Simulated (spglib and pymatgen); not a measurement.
Simulated powder pattern, Co Kα, λ = 1.79026 Å (kinematic, ideal powder, no thermal factors, no anomalous dispersion; the 14 strongest lines at most, above 1 %, up to 2θ = 90°):

```json
[
 {"2θ (°)": "17.37", "I/Imax (%)": "33"},
 {"2θ (°)": "22.99", "I/Imax (%)": "58"},
 {"2θ (°)": "26.23", "I/Imax (%)": "53"},
 {"2θ (°)": "28.21", "I/Imax (%)": "56"},
 {"2θ (°)": "28.85", "I/Imax (%)": "25"},
 {"2θ (°)": "30.59", "I/Imax (%)": "52"},
 {"2θ (°)": "31.78", "I/Imax (%)": "49"},
 {"2θ (°)": "33.71", "I/Imax (%)": "72"},
 {"2θ (°)": "34.14", "I/Imax (%)": "100"},
 {"2θ (°)": "35.16", "I/Imax (%)": "84"},
 {"2θ (°)": "46.97", "I/Imax (%)": "40"},
 {"2θ (°)": "56.61", "I/Imax (%)": "29"},
 {"2θ (°)": "57.71", "I/Imax (%)": "22"},
 {"2θ (°)": "58.26", "I/Imax (%)": "20"}
]
```

Pick the candidate that matches the pattern.
A. SrH2I2O7, C2/c (No. 15), a = 13.1406 Å, b = 7.8888 Å, c = 8.9906 Å, α = γ = 90.00°, β = 131.00°
B. BaH4(IO)2, C2/c (No. 15), a = 11.1109 Å, b = 7.6599 Å, c = 8.8009 Å, α = γ = 90.00°, β = 110.96°
C. SrCuH6O5, P2/c (No. 13), a = 5.4674 Å, b = 6.2967 Å, c = 7.9773 Å, α = γ = 90.00°, β = 107.79°
D. Li2HIO, Pnma (No. 62), a = 10.4919 Å, b = 5.6514 Å, c = 6.6745 Å, α = β = γ = 90.00°

A, SrH2I2O7, C2/c (No. 15), a = 13.1406 Å, b = 7.8888 Å, c = 8.9906 Å, α = γ = 90.00°, β = 131.00°

Other candidates: Li2HIO, DFT-relaxed, Materials Project mp-643069; SrCuH6O5, DFT-relaxed, Materials Project mp-555369; BaH4(IO)2, DFT-relaxed, Materials Project mp-24090.

Structure: Materials Project mp-23957, relaxed with DFT. By spglib and pymatgen, symprec 0.01 Å.
